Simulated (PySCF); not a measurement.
HfOBr, SMILES [Br][Hf]=[O] (connectivity only; charge and spin as stated), neutral, multiplicity 2. Atoms are numbered in the order given.

```xyz
3

Hf     0.1979     0.7070     0.0000
O     -1.3387     1.5380     0.0000
Br    -0.1012    -1.8060     0.0000
```
Charge 0, spin multiplicity 2.

Geometry optimised at B3LYP-D3(BJ)/def2-TZVP. The multiplicity is an assumed one; other spin states were not compared. The def2 effective core potentials stand for the cores of Hf; spin–orbit coupling is left out.

All values below come from CAM-B3LYP/def2-TZVPD in PySCF.

Mulliken values depend strongly on the basis, most of all with diffuse functions as here. ESP charges are fitted to the potential on shells at 1.4 to 2.0 van der Waals radii. Atomic charges (e):

```csv
atom,ESP fit,Mulliken,Mulliken spin
Hf1,…,1.00,1.03
O2,…,-0.60,-0.02
Br3,…,-0.40,-0.01
```

Problem. What belongs in the gaps? (The exact figures need the calculation; the answer reports its results.)

Solution. 
- Hf1, ESP fit: 0.87
- O2, ESP fit: -0.57
- Br3, ESP fit: -0.30
